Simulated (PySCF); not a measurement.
Gas-phase reaction: 5 SiHF + 2 F2 = Si2H5 + 3 SiF3

Computed with PySCF (xtb for GFN2) and rigid-rotor harmonic-oscillator thermochemistry at 1 bar. † marks an energy on the PBE0/def2-TZVP geometry and frequencies; other levels use their own. MP2 freezes the core. Open shells (unrestricted): Si2H5 (multiplicity 2), SiF3 (multiplicity 2); the rest are closed-shell singlets. GFN2 has no spin-polarisation term. B3LYP is the form with VWN-RPA correlation. SiHF, Si2H5: computed as isolated molecules; such fragments, hydroxides, amides, oligomers or adducts are transient or little studied in the gas. MP2 isn't extrapolated to the basis-set limit; its ΔH°(298 K) is -1986.6 kJ in def2-SVP and -2111.8 kJ in def2-TZVPP. The harmonic model lacks anharmonicity and excited electronic states, which grow with temperature; levels with a mode under 35 cm⁻¹ are left out. Internal rotation in Si2H5 is treated as a harmonic vibration of one conformer, which makes the entropy rough.

| level | ΔE electronic, kJ | ΔH°(298 K), kJ | ΔS°(298 K), J/K | ΔG°(800 K), kJ |
|---|---|---|---|---|
| B3LYP/def2-TZVP† | -1957 | -1923 | -458 | -1562 |
| GFN2-xTB | -1392 | -1361 | -440 | -1014 |
| MP2/def2-SVP† | -2020 | -1987 | -458 | -1625 |
| PBE/def2-SVP | -1870 | -1837 | -453 | -1480 |
| PBE/def2-TZVP† | -1947 | -1913 | -458 | -1551 |
| PBE0/def2-QZVP† | -2072 | -2038 | -458 | -1676 |
| PBE0/def2-SVP† | -1959 | -1925 | -458 | -1563 |
| PBE0/def2-TZVP | -2059 | -2025 | -458 | -1663 |
| r2SCAN/def2-TZVP† | -2153 | -2120 | -458 | -1758 |
| ωB97M-V/def2-TZVP† | -1940 | -1906 | -458 | -1544 |
ΔH° is lowest at r2SCAN/def2-TZVP† and highest at GFN2-xTB. No reference value is set beside these.
